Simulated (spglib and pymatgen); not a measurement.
An unreduced description of a crystal follows.

```
CELL_PARAMETERS angstrom
     22.50081     3.47585    -9.10800
     -0.74445     4.50915    -0.11833
    -14.04328    -2.09491     8.52171
ATOMIC_POSITIONS crystal
  K  0.42196 0.49200 0.17161
  K  0.42196 0.99200 0.67161
  Sm 0.92196 0.49200 0.17161
  Sm 0.92196 0.99200 0.67161
  Te 0.18411 0.99200 0.67161
  Te 0.65981 0.99200 0.67161
  Te 0.65981 0.49200 0.17161
  Te 0.18411 0.49200 0.17161
```

Find the space group, the conventional cell and the occupied Wyckoff positions.

Trigonal, point group -3m, Pearson symbol hR4; the primitive cell holds 4 atoms. Sites, in one of the equivalent choices of origin:

Space group R-3m, hexagonal axes (No. 166); a = 4.572 Å, b = 4.572 Å, c = 24.522 Å, α = 90.00°, β = 90.00°, γ = 120.00°

| atom | site | symmetry | x | y | z |
|---|---|---|---|---|---|
| K | 3a | -3m | 0.0000 | 0.0000 | 0.0000 |
| Sm | 3b | -3m | 0.0000 | 0.0000 | 0.5000 |
| Te | 6c | 3m | 0.0000 | 0.0000 | 0.2378 |

Coordinates from mp-9036 of the Materials Project (computed, not measured). (spglib and pymatgen; tolerance 0.01 Å.)
